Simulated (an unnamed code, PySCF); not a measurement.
Isomers of C2H2Cl2: 1 is Cl/C=C\Cl, 2 is Cl/C=C/Cl; one conformer of each (the lowest of an xTB search), B3LYP-D3(BJ)/def2-TZVP minima.
Isomer 1 (charge 0, multiplicity 1):
```xyz
6

Cl     1.725     1.143     0.051
C      0.651    -0.201     0.013
C     -0.671    -0.118    -0.017
Cl    -1.568     1.351    -0.025
H      1.141    -1.164     0.016
H     -1.277    -1.011    -0.039
```
Isomer 2 (charge 0, multiplicity 1):
```xyz
6

Cl     2.115     0.400     0.000
C      0.558    -0.355     0.001
C     -0.558     0.355    -0.001
Cl    -2.115    -0.400     0.001
H      0.582    -1.434     0.004
H     -0.582     1.434    -0.004
```

No zero-point or thermal terms.

Frozen-core correlation. CBS(a, b) extrapolates the correlation energy as X⁻³ and adds the Hartree–Fock energy of set b.

The values were computed with the unnamed code (Gaussian basis) for Hartree–Fock, density functionals and correlated methods; PySCF for the dispersion terms.

PBE/def2-TZVPP gives 2.3 kJ/mol for the electronic energy of isomer 2 less that of isomer 1.

Q: Predict the shift from PBE, with its sign, for: PBE-D3(BJ)/def2-TZVPP, r2SCAN/def2-TZVPP, B3LYP/def2-TZVPP, wB97M-V/def2-TZVPP, B2PLYP/def2-TZVPP, MP2/CBS(cc-pV(T+d)Z, cc-pV(Q+d)Z), CCSD(T)/CBS(cc-pV(T+d)Z, cc-pV(Q+d)Z).

A: PBE-D3(BJ)/def2-TZVPP 0.6; r2SCAN/def2-TZVPP 0.9; B3LYP/def2-TZVPP -1.3; wB97M-V/def2-TZVPP 0.1; B2PLYP/def2-TZVPP -0.4; MP2/CBS(cc-pV(T+d)Z, cc-pV(Q+d)Z) 1.8; CCSD(T)/CBS(cc-pV(T+d)Z, cc-pV(Q+d)Z) 0.2 kJ/mol. 5 of 7 lie above PBE; the widest gap is to MP2/CBS(cc-pV(T+d)Z, cc-pV(Q+d)Z).

The unnamed code is a program for electronic structure.
